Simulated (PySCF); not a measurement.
Gas-phase reaction: 5 Te(CH₃)₂ → 5 H₂Te + 2 C₄H₁₀ (n-butane) + 2 C

Method: PySCF energies plus ideal-gas RRHO corrections (1 bar). † marks an energy on the PBE0/def2-TZVP geometry and frequencies. Open shells (unrestricted): C (multiplicity 3); the rest are closed-shell singlets. Spin-orbit splitting is ignored; it lowers the true energy and changes the entropy of C. B3LYP is the form with VWN-RPA correlation. Te: scalar-relativistic def2 core potential, no spin-orbit coupling.

```json
[
 {"level": "B3LYP/def2-TZVP†", "ΔH°(298 K), kJ": "1343"},
 {"level": "HF/def2-TZVP†", "ΔH°(298 K), kJ": "920"},
 {"level": "M06-2X/def2-TZVP†", "ΔH°(298 K), kJ": "…"},
 {"level": "PBE/def2-TZVP†", "ΔH°(298 K), kJ": "…"},
 {"level": "r2SCAN/def2-TZVP†", "ΔH°(298 K), kJ": "1407"},
 {"level": "ωB97X-V/def2-TZVP†", "ΔH°(298 K), kJ": "…"}
]
```

**Question.** Fill in the missing entries.

**Answer.** 
- M06-2X/def2-TZVP†, ΔH°(298 K), kJ: 1428
- PBE/def2-TZVP†, ΔH°(298 K), kJ: 1467
- ωB97X-V/def2-TZVP†, ΔH°(298 K), kJ: 1380
